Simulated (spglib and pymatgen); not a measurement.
Space group P2₁/c (No. 14); a = 7.2152 Å, b = 6.5648 Å, c = 9.5402 Å, α = 90.00°, β = 90.39°, γ = 90.00°

```
atom  site  symmetry       x       y       z
----  ----  --------  ------  ------  ------
Sm      4e         1  0.2496  0.0949  0.4777
Sm      4e         1  0.5225  0.0811  0.1761
Eu      4e         1  0.0208  0.5802  0.3273
Be      4e         1  0.2539  0.8070  0.0998
O       4e         1  0.2680  0.0207  0.0094
O       4e         1  0.2728  0.3337  0.2207
O       4e         1  0.0598  0.6930  0.0666
O       4e         1  0.5569  0.1833  0.4310
O       4e         1  0.7326  0.3664  0.2259
```

Problem. With the formal charges Sm +3, Eu +2, Be +2, O -2, give the electrostatic site potentials and the Ewald energy per formula unit.

Solution. Ewald energy -248.28 eV per Sm2EuBeO5 (-23956 kJ/mol). Potentials: Sm (4e at 0.250, 0.095, 0.478) -29.80 V, Sm (4e at 0.522, 0.081, 0.176) -28.46 V, Eu (4e) -20.06 V, Be (4e) -31.47 V, O (4e at 0.268, 0.021, 0.009) 22.21 V, O (4e at 0.273, 0.334, 0.221) 20.21 V, O (4e at 0.060, 0.693, 0.067) 21.77 V, O (4e at 0.557, 0.183, 0.431) 22.81 V, O (4e at 0.733, 0.366, 0.226) 22.37 V (zero of potential: the cell average). This is the point-charge term alone, without repulsion, polarisation or covalency.

The structure is the DFT-relaxed one (GGA, GGA+U or r2SCAN) of Materials Project entry mp-560512. By spglib and pymatgen, symprec 0.01 Å.
